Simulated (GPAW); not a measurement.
Consider rock-salt (TiN)1-x(TiC)x, x = 0.75.

```xyz
16
Lattice="0.0000 4.3060 4.3060 4.3060 0.0000 4.3060 4.3060 4.3060 0.0000" Properties=species:S:1:pos:R:3 pbc="T T T"
Ti    4.3082    0.0048    4.3079
C     2.1549    4.3068    4.3067
Ti    2.1589    6.4596    4.3103
C     4.3084    6.4600    4.3085
Ti    6.4597    4.3064    2.1546
C     4.3081    4.3061    6.4609
Ti    4.3037    6.4594    6.4550
N     6.4614    6.4598    6.4607
Ti    4.3126    6.4602    2.1619
C     2.1551    2.1541    2.1546
Ti    2.1542    4.3080    2.1554
C     4.3083    4.3064    2.1540
Ti    6.4558    6.4587    4.3034
N     4.3082    2.1532    4.3090
Ti    4.3082    4.3031    4.3074
C     6.4622    4.3065    4.3074
```

Absorber: atom 1, with 1 N at 2.15 Å and 5 C at 2.15 Å (octahedral). Method: GPAW, PBE, excited-electron core hole (neutral cell), 16-atom cell with 6.1 Å between holes, 6×6×6 k points, dipole transitions, Gaussian full width 0.94 eV up to 4 eV, rising linearly to 3.5 eV at 25 eV.

Predict the near-edge structure at the Ti K edge.

Main maxima up to 29 eV above the zero (height): 3.3 eV (0.40), 5.5 eV (0.53) and 17.4 eV (2.37). A K edge sees empty p states. The first eV above the zero hold little dipole weight, as the lowest empty bands are of d character; the main edge, of 4p character, rises through 0.6 near 10 eV above the zero. The total-energy difference is 4983.66 eV. One term is added: -22.82 eV, since the hole is spin-paired here and a spin-polarised one costs that much less in the free atom (computed apart). The photon energy is then 4960.84 eV. The tabulated edge of the element is 4966 eV. The functional leaves an error of a few eV in such absolute values.

The Ti K spectrum (energy from the lowest empty level; intensity scaled to a mean of 1 over the first 20 eV):

| E (eV) | isotropic | ε ∥ x | ε ∥ y |
| --- | --- | --- | --- |
| -2.00 | 0.00 | 0.00 | 0.00 |
| -1.25 | 0.00 | 0.00 | 0.00 |
| -0.50 | 0.02 | 0.03 | 0.01 |
| 0.25 | 0.10 | 0.13 | 0.05 |
| 1.00 | 0.10 | 0.12 | 0.06 |
| 1.75 | 0.14 | 0.16 | 0.10 |
| 2.50 | 0.25 | 0.27 | 0.20 |
| 3.25 | 0.40 | 0.47 | 0.26 |
| 4.00 | 0.30 | 0.32 | 0.27 |
| 4.75 | 0.45 | 0.41 | 0.51 |
| 5.50 | 0.53 | 0.50 | 0.58 |
| 6.25 | 0.41 | 0.42 | 0.38 |
| 7.00 | 0.16 | 0.16 | 0.16 |
| 7.75 | 0.13 | 0.09 | 0.20 |
| 8.50 | 0.28 | 0.22 | 0.39 |
| 9.25 | 0.51 | 0.44 | 0.64 |
| 10.00 | 0.74 | 0.69 | 0.84 |
| 10.75 | 0.90 | 0.89 | 0.92 |
| 11.50 | 0.99 | 0.97 | 1.03 |
| 12.25 | 1.16 | 1.10 | 1.29 |
| 13.00 | 1.53 | 1.44 | 1.69 |
| 13.75 | 1.85 | 1.81 | 1.93 |
| 14.50 | 1.90 | 1.90 | 1.89 |
| 15.25 | 1.89 | 1.89 | 1.90 |
| 16.00 | 2.03 | 1.98 | 2.13 |
| 16.75 | 2.26 | 2.18 | 2.43 |
| 17.50 | 2.37 | 2.30 | 2.52 |
| 18.25 | 2.19 | 2.17 | 2.24 |
| 19.00 | 1.83 | 1.85 | 1.78 |
| 19.75 | 1.50 | 1.54 | 1.41 |
| 20.50 | 1.29 | 1.33 | 1.21 |
| 21.25 | 1.15 | 1.18 | 1.11 |
| 22.00 | 1.04 | 1.05 | 1.03 |
| 22.75 | 0.94 | 0.93 | 0.95 |
| 23.50 | 0.86 | 0.85 | 0.88 |
| 24.25 | 0.82 | 0.81 | 0.85 |
| 25.00 | 0.83 | 0.81 | 0.85 |
| 25.75 | 0.89 | 0.87 | 0.92 |
| 26.50 | 1.02 | 1.01 | 1.05 |
| 27.25 | 1.22 | 1.21 | 1.23 |
| 28.00 | 1.41 | 1.42 | 1.39 |
| 28.75 | 1.52 | 1.55 | 1.48 |
| 29.50 | 1.54 | 1.57 | 1.47 |

Quadrupole 1s→3d transitions, which feed the pre-edge, are not in the dipole spectrum. The holes are only 6.1 Å apart, so the shape is probably not converged with cell size; no larger cell was run here.

Measured cost of this study's runs, whether or not they are used above (GPAW, PBE, Ti4C3N, 16 atoms, cutoff 500 eV), all on 4 MPI ranks of Intel Xeon Platinum 8223CL at 3.00GHz (Skylake/Cascade Lake), shared host:

| run | k-mesh | spectrum's k-mesh | empty bands | core hole | wall time |
| --- | --- | --- | --- | --- | --- |
| SCF | 4×4×4 | – | – | – | 1.9 min |
| core-level spectrum | 5×5×5 | 6×6×6 | 124 | XCH | 9.5 min |

[Banner, clock and machine lines of the logs are left out without a mark of their own.]

[Logs are printed without paths, hosts, clocks, repeated set-up lines and the standing remarks that a program may print on its own settings, such as how far it seeks lower states.]

[Hosts, paths, dates, database ids (printed as entryN), source tags and the programs' standing remarks are cut or masked in the printed files.]

[Lists of maxima count a maximum above −3 eV only where it reaches 4 % of the highest in the window and stands out from its surroundings by 2 % of it (1.5 % where it reaches 55 %); shoulders and weaker maxima are passed over, and of the rest the first, up to two pre-edge ones and the few strongest are named.]
